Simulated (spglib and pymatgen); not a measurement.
Space group R-3m, hexagonal axes (No. 166); a = b = 4.2490 Å, c = 20.8423 Å, α = β = 90.00°, γ = 120.00°

```csv
atom,site,symmetry,x,y,z
Eu,6c,3m,0.0000,0.0000,0.2467
Se,3a,-3m,0.0000,0.0000,0.0000
S,3b,-3m,0.0000,0.0000,0.5000
```

Decompose the zone-centre vibrations into irreducible representations and say which are IR or Raman active.

Point group -3m, 4 atoms in the primitive cell, 12 modes. Γ = A1g + Eg + 3A2u + 3Eu. Acoustic: A2u + Eu. IR active: 2A2u + 2Eu. Raman active: A1g + Eg. Silent: none. (Labels as in phonopy's character tables, standard setting.)

The structure is the DFT-relaxed one (GGA, GGA+U or r2SCAN) of Materials Project entry mp-1225299. By spglib and pymatgen, symprec 0.01 Å.
